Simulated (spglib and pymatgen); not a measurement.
Space group I4/mmm (No. 139); a = 8.8617 Å, b = 8.8617 Å, c = 5.0650 Å, α = 90.00°, β = 90.00°, γ = 90.00°

```json
[
 {"atom": "Lu", "site": "2a", "symmetry": "4/mmm", "x": "0.0000", "y": "0.0000", "z": "0.0000"},
 {"atom": "Al", "site": "8i", "symmetry": "m2m.", "x": "0.0000", "y": "0.3345", "z": "0.0000"},
 {"atom": "Al", "site": "8j", "symmetry": "m2m.", "x": "0.0000", "y": "0.2214", "z": "0.5000"},
 {"atom": "Cr", "site": "8f", "symmetry": "..2/m", "x": "0.2500", "y": "0.2500", "z": "0.2500"}
]
```

Question: Expand the sites to the full conventional cell.

Answer: 26 atoms, in fractional coordinates:

```tsv
atom	x	y	z
Lu	0.0000	0.0000	0.0000
Lu	0.5000	0.5000	0.5000
Al	0.0000	0.3345	0.0000
Al	0.0000	0.6655	0.0000
Al	0.1655	0.5000	0.5000
Al	0.3345	0.0000	0.0000
Al	0.5000	0.1655	0.5000
Al	0.5000	0.8345	0.5000
Al	0.6655	0.0000	0.0000
Al	0.8345	0.5000	0.5000
Al	0.0000	0.2214	0.5000
Al	0.0000	0.7786	0.5000
Al	0.2214	0.0000	0.5000
Al	0.2786	0.5000	0.0000
Al	0.5000	0.2786	0.0000
Al	0.5000	0.7214	0.0000
Al	0.7214	0.5000	0.0000
Al	0.7786	0.0000	0.5000
Cr	0.2500	0.2500	0.2500
Cr	0.2500	0.2500	0.7500
Cr	0.2500	0.7500	0.2500
Cr	0.2500	0.7500	0.7500
Cr	0.7500	0.2500	0.2500
Cr	0.7500	0.2500	0.7500
Cr	0.7500	0.7500	0.2500
Cr	0.7500	0.7500	0.7500
```

The structure is the DFT-relaxed one (GGA, GGA+U or r2SCAN) of Materials Project entry mp-1104319. Analysis: spglib and pymatgen, 0.01 Å.
